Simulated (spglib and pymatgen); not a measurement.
Space group P2/m (No. 10); a = 7.4106 Å, b = 4.3411 Å, c = 7.6910 Å, α = γ = 90.00°, β = 107.77°

```csv
atom,site,symmetry,x,y,z
Ca,1g,2/m,0.5000,0.0000,0.5000
Lu,1a,2/m,0.0000,0.0000,0.0000
Lu,1e,2/m,0.5000,0.5000,0.0000
Te,2n,m,0.2380,0.5000,0.2388
Te,2m,m,0.7441,0.0000,0.2325
```

Task: How many optical modes are there at Γ, of which symmetry, and which show in IR and Raman spectra?

Result: Point group 2/m, 7 atoms in the primitive cell, 21 modes. Γ = 4Ag + 2Bg + 5Au + 10Bu. Acoustic: Au + 2Bu. IR active: 4Au + 8Bu. Raman active: 4Ag + 2Bg. Silent: none. (Labels as in phonopy's character tables, standard setting.)

Structure: Materials Project mp-1227408, relaxed with DFT. Worked out with spglib and pymatgen to 0.01 Å.
